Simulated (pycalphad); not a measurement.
CALPHAD calculation (pycalphad, COST 507 light-alloy database (1999)), 1 atm. The database dates from 1999; later assessments differ in places, in temperatures and in the compounds included. Amounts are mole fractions of atoms.

Problem. Give the equilibrium state of Al-1.16Cu-9.89Li (at.%) at 780 K.

Solution. 
```
T = 780.00 K, P = 101325 Pa, N = 1 mol of atoms
G = -33464 J/mol, H = 10121 J/mol, S = 55.88 J/(mol K)  (SER reference)
chemical potentials (J/mol): Al -29733, Cu -81309, Li -61411
phase             fraction      x(Al)      x(Cu)      x(Li)
FCC_A1              0.9361     0.9113     0.0049     0.0838
ALCULI_T2           0.0639     0.5700     0.1100     0.3200
```

Problem. Give the equilibrium state of Al-1.16Cu-9.89Li (at.%) at 500 K.

Solution. 
```
T = 500.00 K, P = 101325 Pa, N = 1 mol of atoms
G = -19757 J/mol, H = 841 J/mol, S = 41.20 J/(mol K)  (SER reference)
chemical potentials (J/mol): Al -15702, Cu -76810, Li -49535
phase             fraction      x(Al)      x(Cu)      x(Li)
FCC_A1              0.8037     0.9721      2e-05     0.0279
ALCULI_T2           0.1053     0.5700     0.1100     0.3200
ALLI                0.0909     0.5295       none     0.4705
```

Database names, with the compositions (at.%) that they take in these runs: ALCULI_T2: Al 57 Li 32 Cu 11; ALLI: Al 53 Li 47. FCC_A1 is fcc. An entry "none" or "no" means that the model of the phase leaves that element out.
